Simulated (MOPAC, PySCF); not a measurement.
Ligands exchanged one at a time, Al SiH3-H. Isolated molecules, 0 K electronic values unless said otherwise. Strings in code marks are SMILES.

Quantity: vertical ionisation energy (energy after one electron is removed minus that of the parent at the parent's geometry), in eV.

Level 1: B3LYP/6-31G* // PBE-D3(BJ)/def2-TZVP (PySCF)
Level 2: minus the HOMO energy of B3LYP/6-31G* // PBE-D3(BJ)/def2-TZVP (PySCF)
Level 3: minus the HOMO energy of PM6 // PBE-D3(BJ)/def2-TZVP (MOPAC)
Level 4: HF/6-31G* // PBE-D3(BJ)/def2-TZVP (PySCF)

```json
[
 {"species": "`[AlH3]`", "level 1": "11.20", "level 2": "8.35", "level 3": "11.59", "level 4": "10.72"},
 {"species": "`[SiH3][AlH][SiH3]`", "level 1": "9.06", "level 2": "7.02", "level 3": "9.52", "level 4": "8.59"},
 {"species": "`[AlH2][SiH3]`", "level 1": "9.71", "level 2": "7.36", "level 3": "10.04", "level 4": "9.12"}
]
```
